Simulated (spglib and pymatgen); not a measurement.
The cell below is in an arbitrary setting: basis, origin, orientation and order of atoms are not standard.

```xyz
20
Lattice="4.8070 -2.7544 0.0000 -12.6165 0.0000 9.1923 3.0024 0.0000 -9.1923" Properties=species:S:1:pos:R:3 pbc="T T T"
Bi    -8.9783    -0.1466     2.0698
Bi     0.6535    -0.4981    -4.8161
Bi    -2.6429    -0.4981    -2.5475
Bi    -5.6277    -0.1466    -0.2411
Mn     0.6362    -0.2986    -1.3754
Mn    -5.6281    -0.2986     3.2041
Ni    -2.4959    -0.3686     0.9144
Ni    -8.8042    -0.2562     5.5105
O      0.1615    -1.4941    -2.8214
O      1.1685    -1.8406    -0.2852
O     -7.6878    -1.4952     6.7432
O     -1.1511    -0.5934    -0.6511
O     -2.6037    -2.7528     3.9552
O     -5.3906    -2.7528     7.0658
O      2.6959    -1.4952    -4.9145
O     -3.7282    -1.8477     0.0806
O     -3.8408    -0.5934     2.4798
O     -5.1534    -1.4941     4.6501
O     -1.2637    -1.8477     1.7481
O     -6.1604    -1.8406     2.1139
```

Determine the space group and list the independent atoms.

Monoclinic, point group 2, Pearson symbol mS40; the primitive cell holds 20 atoms. Sites, in one of the equivalent choices of origin:

Space group C2 (No. 5); a = 9.614 Å, b = 5.509 Å, c = 9.670 Å, α = γ = 90.00°, β = 108.09°

| atom | site | symmetry | x | y | z |
|---|---|---|---|---|---|
| Mn | 4c | 1 | 0.2480 | 0.4984 | 0.2509 |
| Ni | 2a | 2 | 0.0000 | 0.0061 | 0.0000 |
| Ni | 2b | 2 | 0.5000 | 0.9857 | 0.5000 |
| Bi | 4c | 1 | 0.1350 | 0.0260 | 0.3743 |
| Bi | 4c | 1 | 0.3671 | 0.9622 | 0.1234 |
| O | 4c | 1 | 0.0921 | 0.0529 | 0.8308 |
| O | 4c | 1 | 0.0867 | 0.4449 | 0.3297 |
| O | 4c | 1 | 0.3404 | 0.2185 | 0.3695 |
| O | 4c | 1 | 0.1565 | 0.2172 | 0.5907 |
| O | 4c | 1 | 0.1495 | 0.2814 | 0.0936 |
| O | 4c | 1 | 0.1580 | 0.7812 | 0.1341 |

Coordinates from mp-562612 of the Materials Project (computed, not measured). (spglib and pymatgen; tolerance 0.01 Å.)
